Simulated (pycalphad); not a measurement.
An equivalent pycalphad script:

```python
from pycalphad import Database, equilibrium, calculate, variables as v
import numpy as np
db = Database('COST507.tdb')
comps = ['CU', 'CR', 'VA']
phases = ['BCC_A2', 'FCC_A1', 'LIQUID']
eq = equilibrium(db, comps, phases, {v.X('CR'): 0.169, v.T: np.arange(2250, 499, -40), v.P: 101325, v.N: 1}, output=['HM', 'SM'])
```

Source of the numbers: pycalphad with the COST 507 light-alloy database (1999); pressure 1 atm. These are 1990s assessments: newer ones move some temperatures and phases. Phase fractions are per mole of atoms. Diffusion is slow at the low end, where real alloys seldom reach equilibrium.

Results at three of the temperatures:

```
T = 1330.00 K, P = 101325 Pa, N = 1 mol of atoms
G = -67223 J/mol, H = 29427 J/mol, S = 72.67 J/(mol K)  (SER reference)
chemical potentials (J/mol): Cu -69333, Cr -56846
phase             fraction      x(Cu)      x(Cr)
FCC_A1              0.8370     0.9928     0.0072
BCC_A2              0.1630   1.12e-08     1.0000
```

```
T = 930.00 K, P = 101325 Pa, N = 1 mol of atoms
G = -40315 J/mol, H = 16929 J/mol, S = 61.55 J/(mol K)  (SER reference)
chemical potentials (J/mol): Cu -41834, Cr -32847
phase             fraction      x(Cu)      x(Cr)
FCC_A1              0.8311     0.9998   0.000167
BCC_A2              0.1689   4.04e-12     1.0000
```

```
T = 730.00 K, P = 101325 Pa, N = 1 mol of atoms
G = -28664 J/mol, H = 11294 J/mol, S = 54.74 J/(mol K)  (SER reference)
chemical potentials (J/mol): Cu -29861, Cr -22777
phase             fraction      x(Cu)      x(Cr)
FCC_A1              0.8310     1.0000   5.66e-06
BCC_A2              0.1690      1e-14     1.0000
```

Changes of the phase set, refined by bisection:

| T (K) | phases above | phases below |
|---|---|---|
| 1740.3 | liquid | bcc + liquid |
| 1347 ± 1 | bcc + liquid | bcc + fcc |

FCC_A1 is fcc; BCC_A2 is bcc.
